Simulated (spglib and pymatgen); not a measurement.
Film: AgCl, Cmcm (No. 63), a = 3.7418 Å, b = 11.1132 Å, c = 3.9240 Å, α = β = γ = 90.00°.

Substrate: SrTiO3, Pm-3m (No. 221), a = b = c = 3.9127 Å, α = β = γ = 90.00°; face (001).

Problem. How well do low-index faces of AgCl match SrTiO3 (001)? Give a small common cell within about 3 % in length and 1 % in angle.

Solution. One answer among several that fit: lattice matching after Zur and McGill, cells up to 250 Å², about 3 % in length and 1 % in angle, strain as put on the film; geometry alone, chemistry at the interface ignored.

```tsv
film face	film meshes	substrate meshes	area (Å²)	side 1 (Å)	side 2 (Å)	angle (°)	strain 1 (%)	strain 2 (%)
(100)	5	14	214.3	3.91	54.78	90.0	-0.3	-1.4
(010)	14	13	199.0	3.91	50.87	90.0	-0.3	-2.9
(001)	3	4	61.2	7.83	7.83	90.0	-0.9	-0.9
(110)	2	3	45.9	3.91	11.74	90.0	-0.3	+0.1
```

SrTiO3: Coordinates from mp-5229 of the Materials Project (computed, not measured).

Coordinates from mp-570858 of the Materials Project (computed, not measured). Analysis: spglib and pymatgen, 0.01 Å.
